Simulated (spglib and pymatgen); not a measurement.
An unreduced description of a crystal follows.

```
CELL_PARAMETERS angstrom
      8.46452     0.00000    -7.88815
     -1.58471     0.00000     7.88815
     -6.87981    -6.18539     0.00000
ATOMIC_POSITIONS crystal
  B  0.78672 0.95951 0.52437
  B  0.67932 0.64871 0.02437
  Cl 0.33522 0.74211 0.52437
  Cl 0.13082 0.86611 0.02437
  Cl 0.94512 0.61771 0.52437
  Cl 0.52092 0.99051 0.02437
  H  0.02252 0.27091 0.69497
  H  0.84232 0.88091 0.52437
  H  0.62372 0.72731 0.02437
  H  0.85432 0.82311 0.02437
  H  0.68132 0.92971 0.35377
  H  0.44352 0.33731 0.85377
  H  0.78472 0.67851 0.19497
  H  0.61172 0.78511 0.52437
  K  0.47452 0.29181 0.52437
  K  0.99152 0.31641 0.02437
  Zn 0.00982 0.41901 0.52437
  Zn 0.45622 0.18921 0.02437
```

### Question
Find the space group, the conventional cell and the occupied Wyckoff positions.

### Answer
Monoclinic, point group 2/m, Pearson symbol mP18; the primitive cell holds 18 atoms. Sites, in one of the equivalent choices of origin:

Space group P2₁/m (No. 11); a = 6.880 Å, b = 6.185 Å, c = 8.046 Å, α = γ = 90.00°, β = 101.36°

| atom | site | symmetry | x | y | z |
|---|---|---|---|---|---|
| K | 2e | m | 0.5085 | 0.2500 | 0.2538 |
| Zn | 2e | m | 0.0268 | 0.7500 | 0.3381 |
| B | 2e | m | 0.1963 | 0.2500 | 0.8983 |
| H | 2e | m | 0.6287 | 0.7500 | 0.1023 |
| H | 4f | 1 | 0.1311 | 0.0794 | 0.8227 |
| H | 2e | m | 0.1407 | 0.2500 | 0.0325 |
| Cl | 2e | m | 0.0379 | 0.2500 | 0.3985 |
| Cl | 2e | m | 0.3522 | 0.7500 | 0.3358 |

Coordinates from mp-1105530 of the Materials Project (computed, not measured). Worked out with spglib and pymatgen to 0.01 Å.
